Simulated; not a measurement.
One start relaxed at several levels (unnamed code in def2-TZVP; PBE unrestricted, r2SCAN unrestricted, B3LYP (VWN5) unrestricted, PBE0 unrestricted): [Al(Me)2(OH2)]+, multiplicity 1.

```xyz
12

Al     0.1736    -0.1692     0.1581
C      1.7978     0.0333    -1.0002
H      2.4618    -0.8759    -0.8999
H      2.3807     0.9440    -0.6667
H      1.5718     0.2257    -2.0186
C     -0.8992    -0.7119     1.6659
H     -1.6162    -1.5588     1.3254
H     -1.5659     0.0710     2.0573
H     -0.3420    -1.1314     2.4422
O     -1.0616     0.8521    -0.8234
H     -0.9473     1.3012    -1.7039
H     -1.9536     1.0200    -0.5361
```
Charge +1, spin multiplicity 1.

Bonds are judged by distance (1.2 times the sum of covalent radii, 1.32 for bridging hydrogen, 1.5 where pieces are held stiffly; atoms across a flat four-ring of two O, N, S or halogen bridges, and doubly bridged s-block atoms, are not joined).

```
level         first stationary point  lowering from it (kcal/mol)                                        final structure  point group  Al–C bonds (Å)  Al–O bonds (Å)   C–H bonds (Å)  lowest mode (cm⁻¹)  rough cost (core-s, shared machine)
------------  ----------------------  ---------------------------  -----------------------------------------------------  -----------  --------------  --------------  --------------  ------------------  -----------------------------------
PBE                          minimum                          0.0  same bonds, planar with angles of 106°, 106° and 148°          C2v           1.927           1.930  1.100 to 1.101                  51                                  400
r2SCAN                       minimum                          0.0  same bonds, planar with angles of 106°, 106° and 148°          C2v           1.913           1.900  1.093 to 1.095                  57                                  700
B3LYP (VWN5)                 minimum                          0.0  same bonds, planar with angles of 106°, 106° and 147°           C1           1.922           1.918  1.092 to 1.094                  51                                  600
PBE0                         minimum                          0.0  same bonds, planar with angles of 106°, 106° and 148°          C2v      (withheld)      (withheld)  1.093 to 1.095                  55                                  500
```

Problem. Estimate the withheld PBE0 entries.

Solution. 
- PBE0, Al–C bonds (Å): 1.916
- PBE0, Al–O bonds (Å): 1.906

No other multiplicity that converged ends lower. At the end point <S²> = 0.00.
